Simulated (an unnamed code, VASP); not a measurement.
# Cross-check of CaBrCl (1T-CaClBr monolayer) between VASP and the unnamed code, part 2 of 2

Aim: how closely do two programs agree when they are given the same cell, functional and k mesh? Of the first pair: The structure shown is the start of the unnamed-code relaxation below; VASP solves that cell, so the two are compared at the walk's first step.

VASP 6.6.1 and the unnamed code.

So far: The structure; the unnamed code: relaxation, PBE; VASP: single point, PBE, start cell, pair 1.

## 3. VASP: single point, PBE, start cell, pair 1 (continued)

Level of this step: PBE; plane waves and PAW (Br, Ca_sv, Cl) (VASP).

Numbers of over 12 decimals in the logs are rounded to 6 here.

Parts of OUTCAR (step 3):

```text
ion  position               nearest neighbor table
   1  0.667  0.333  0.266-   2 2.89   2 2.89   2 2.89
   2  0.000  0.000  0.324-   3 2.71   3 2.71   3 2.71   1 2.89   1 2.89   1 2.89
   3  0.333  0.667  0.370-   2 2.71   2 2.71   2 2.71

  LATTYP: Found a hexagonal cell.
 ALAT       =     4.0162260000
 C/A-ratio  =     7.4870241366

 Subroutine GETGRP returns: Found  6 space group operations
 (whereof  6 operations were pure point group operations)

The static configuration has the point symmetry C_3v.

 Found     12 irreducible k-points:

   k-points           NKPTS =     12   k-points in BZ     NKDIM =     12   number of bands    NBANDS=     18

   dimension x,y,z NGX =    28 NGY =   28 NGZ =  196
   dimension x,y,z NGXF=    56 NGYF=   56 NGZF=  392

   ENCUT  =  400.0 eV  29.40 Ry    5.42 a.u.   6.55  6.55 49.04*2*pi/ulx,y,z

   NELECT =      24.0000    total number of electrons

 k-points in reciprocal lattice and weights: Automatic mesh
   0.00000000  0.00000000  0.00000000       0.012
   0.11111111  0.00000000  0.00000000       0.074
   0.22222222  0.00000000  0.00000000       0.074
   0.33333333  0.00000000  0.00000000       0.074
   0.44444444  0.00000000  0.00000000       0.074
   0.11111111  0.11111111  0.00000000       0.074
   0.22222222  0.11111111  0.00000000       0.148
   0.33333333  0.11111111  0.00000000       0.148
   0.44444444  0.11111111  0.00000000       0.074
   0.22222222  0.22222222  0.00000000       0.074
   0.33333333  0.22222222  0.00000000       0.148
   0.33333333  0.33333333  0.00000000       0.025

 dipolmoment           0.000000      0.000000     -0.038887 electrons x Angstroem

 average (electrostatic) potential at core
       1 -69.2232       2 -53.4473       3 -99.8174

 E-fermi :  -3.4884

 k-point     1 :       0.0000    0.0000    0.0000
  band No.  band energies     occupation
    ...
      8      -7.5022      2.00000
      9      -7.5022      2.00000
     10      -6.5604      2.00000
     11      -5.8532      2.00000
     12      -5.8532      2.00000
     13      -0.4762      0.00000
     14      -0.1793      0.00000
     15      -0.1793      0.00000
     16       0.0037      0.00000
     17       0.7468      0.00000
    ...

 k-point     2 :       0.1111    0.0000    0.0000
  band No.  band energies     occupation
    ...
      8      -7.6599      2.00000
      9      -7.5104      2.00000
     10      -6.5279      2.00000
     11      -6.0982      2.00000
     12      -5.9141      2.00000
     13      -0.3808      0.00000
     14      -0.1252      0.00000
     15      -0.0417      0.00000
     16       0.0827      0.00000
     17       0.6025      0.00000
    ...

 k-point     3 :       0.2222    0.0000    0.0000
  band No.  band energies     occupation
    ...
      8      -7.9302      2.00000
      9      -7.5339      2.00000
     10      -6.7490      2.00000
     11      -6.3875      2.00000
     12      -6.0554      2.00000
     13      -0.6752      0.00000
     14       0.1821      0.00000
     15       0.3053      0.00000
     16       0.4554      0.00000
     17       0.9652      0.00000
    ...

  Total        1.4411798      1.4411800      0.0298931     -0.0000000      0.0000000      0.0000000
  in kB        5.4971099      5.4971107      0.1140216     -0.0000000      0.0000000      0.0000000
  external PRESSURE =       3.7027474 kB  Pullay stress =       0.0000000 kB

  energy-cutoff  :      400.00
  volume of cell :      420.04
      direct lattice vectors                 reciprocal lattice vectors
     4.016226000  0.000000000  0.000000000     0.248989972  0.143754417  0.000000000
    -2.008113000  3.478154000  0.000000000     0.000000000  0.287508834  0.000000000
     0.000000000  0.000000000 30.069581000     0.000000000  0.000000000  0.033256200

 POSITION                                       TOTAL-FORCE (eV/Angst)
 -----------------------------------------------------------------------------------
      2.00811      1.15939      8.00000        -0.000000      0.000000      0.135583
      0.00000      0.00000      9.72829        -0.000000     -0.000000     -0.347242
      0.00000      2.31877     11.13479         0.000000      0.000000      0.211659
 -----------------------------------------------------------------------------------
    total drift:                                0.000001      0.000105      0.000981

  FREE ENERGIE OF THE ION-ELECTRON SYSTEM (eV)
  ---------------------------------------------------
  free  energy   TOTEN  =       -12.0117147417 eV

  energy  without entropy=      -12.0117147417  energy(sigma->0) =      -12.01171474

 vacuum level on the upper side and lower side of the slab         1.272         1.776

 total charge
# of ion       s       p       d       tot
------------------------------------------
    1        1.607   3.293   0.007   4.907
    2        2.031   5.859   0.233   8.124
    3        1.594   3.579   0.000   5.173
--------------------------------------------------
tot          5.232  12.731   0.241  18.204

[... 3 further parts left out ...]
```

## 4. Side by side

Known differences besides the potentials themselves: the unnamed code cuts the interaction across the vacuum, VASP repeats the sheet with a dipole correction (LDIPOL); the cutoff is 420 eV in the unnamed code and 400 eV in VASP. Total energies have different zeros and are not compared.

Forces (eV/Å; atoms numbered as in POSCAR):

```tsv
atom	unnamed code x, y, z	VASP x, y, z
Br1	0.000, 0.000, 0.154	0.000, 0.000, 0.136
Ca2	0.000, 0.000, -0.342	0.000, 0.000, -0.347
Cl3	0.000, 0.000, 0.188	0.000, 0.000, 0.212
```

The forces differ by 10 meV/Å r.m.s., which is 7.1 % of the r.m.s. force of 0.143 eV/Å (both taken over all components). Where the cell holds vacuum, a pressure given here is an average over it and none of the material.

## 5. The unnamed code: relaxation, PBE

This run makes the geometry at which the two programs are then compared.

The structure compared here is the end of the unnamed-code relaxation.

This is the run of step 2 again, met here at its other cell.

## 6. VASP: single point, PBE, relaxed cell, pair 2

The same cell, functional, mesh and smearing now go to VASP, with its own data sets.

Contents of INCAR:

```
SYSTEM = CaBrCl
PREC = Accurate
ENCUT = 400
EDIFF = 1E-06
NELM = 120
ISMEAR = -1
SIGMA = 0.05
LREAL = .FALSE.
ALGO = Normal
GGA = PE
NBANDS = 18
LORBIT = 11
LWAVE = .FALSE.
LCHARG = .FALSE.
ISIF = 2
LDIPOL = .TRUE.
IDIPOL = 3
DIPOL = 0.5 0.5 0.32
LVHAR = .TRUE.
LASPH = .TRUE.
GGA_COMPAT = .FALSE.
EFERMI = MIDGAP
NELMDL = -8
```

Contents of POSCAR:

```
CaBrCl
1.0
    4.2059309500      0.0000000000      0.0000000000
   -2.1029654750      3.6424430492      0.0000000000
    0.0000000000      0.0000000000     30.0695806730
Br Ca Cl
1 1 1
Direct
    0.6666666667      0.3333333333      0.2693268944
    0.0000000000      0.0000000000      0.3227431236
    0.3333333333      0.6666666667      0.3678062422
```

Contents of KPOINTS:

```
Automatic mesh
0
Gamma
9 9 1
0 0 0
```

Potentials, in the order of the species: Br, Ca_sv and Cl (PBE family, release 64).

Run with:

```sh
mpirun -np 1 vasp_std
```

Output:

```text
[... set-up lines as in an earlier step ...]
 entering main loop
       N       E                     dE             d eps       ncg     rms          rms(c)
DAV:   1     0.144731397589E+03    0.14473E+03   -0.85736E+03   576   0.754E+02
DAV:   2     0.106169419890E+02   -0.13411E+03   -0.13005E+03   586   0.185E+02
DAV:   3    -0.115227331014E+02   -0.22140E+02   -0.22098E+02   654   0.657E+01
DAV:   4    -0.122807696157E+02   -0.75804E+00   -0.75681E+00   736   0.121E+01
[...]
DAV:  25    -0.120824023640E+02   -0.10775E-05   -0.17558E-08   484   0.417E-04    0.999E-05
DAV:  26    -0.120824037450E+02   -0.13809E-05   -0.21396E-08   454   0.460E-04    0.191E-04
DAV:  27    -0.120824038801E+02   -0.13512E-06   -0.21792E-09   448   0.199E-04
   1 F= -.12082404E+02 E0= -.12082404E+02  d E =0.000000E+00
```

Hardware: 1 MPI rank of Intel Xeon Platinum 8488C (Sapphire Rapids), shared host.

From OUTCAR (step 6):

```text
  Total        0.0320370      0.0320370      0.0128144      0.0000000      0.0000000      0.0000000
  in kB        0.1114245      0.1114245      0.0445684      0.0000000      0.0000000      0.0000000
  external PRESSURE =       0.0891391 kB  Pullay stress =       0.0000000 kB

 POSITION                                       TOTAL-FORCE (eV/Angst)
 -----------------------------------------------------------------------------------
      2.10297      1.21415      8.09855         0.000000      0.000000     -0.013333
      0.00000      0.00000      9.70475        -0.000000     -0.000000     -0.006657
     -0.00000      2.42830     11.05978        -0.000000     -0.000000      0.019989
 -----------------------------------------------------------------------------------
    total drift:                               -0.000000     -0.000000      0.000181

  FREE ENERGIE OF THE ION-ELECTRON SYSTEM (eV)
  ---------------------------------------------------
  free  energy   TOTEN  =       -12.0824038801 eV

  energy  without entropy=      -12.0824038801  energy(sigma->0) =      -12.08240388

[... 1 part as in an earlier step ...]

[... 2 further parts left out ...]
[key lines of the parts left out:]
E-fermi :  -3.6349
```

## 7. Side by side

Both answers:

```tsv
quantity	unnamed code	VASP	difference
gap on the k mesh (eV)	5.222	5.225	-0.003
```

The largest component of a force difference here is 18 meV/Å. A gap on the mesh is an upper bound, since the band edges may lie between its points. Where the cell holds vacuum, a pressure given here is an average over it and none of the material.

## 8. Summary of results

```
r.m.s. force difference (single point, PBE, start cell, pair 1)           : 10 meV/Å
difference in gap on the k mesh (single point, PBE, relaxed cell, pair 2) : -0.0031 eV
r.m.s. force difference (single point, PBE, relaxed cell, pair 2)         : 8.2 meV/Å
```

The r.m.s. force difference is 10 meV/Å (single point, PBE, start cell, pair 1), within the 12 meV/Å picked in this series as the mark of a large difference. Such differences can come from data sets, numerical settings and the points named under the comparisons, not from the functional's error against experiment.

[Lines on the potential files, build, host, timing and source positions are cut from VASP's logs without a mark.]

[Logs are printed without paths, hosts, clocks, repeated set-up lines and the standing remarks that a program may print on its own settings, such as how far it seeks lower states.]

[Hosts, paths, dates, database ids (printed as entryN), source tags and the programs' standing remarks are cut or masked in the printed files.]

[VASP runs that did not converge can be left out without a line of their own.]
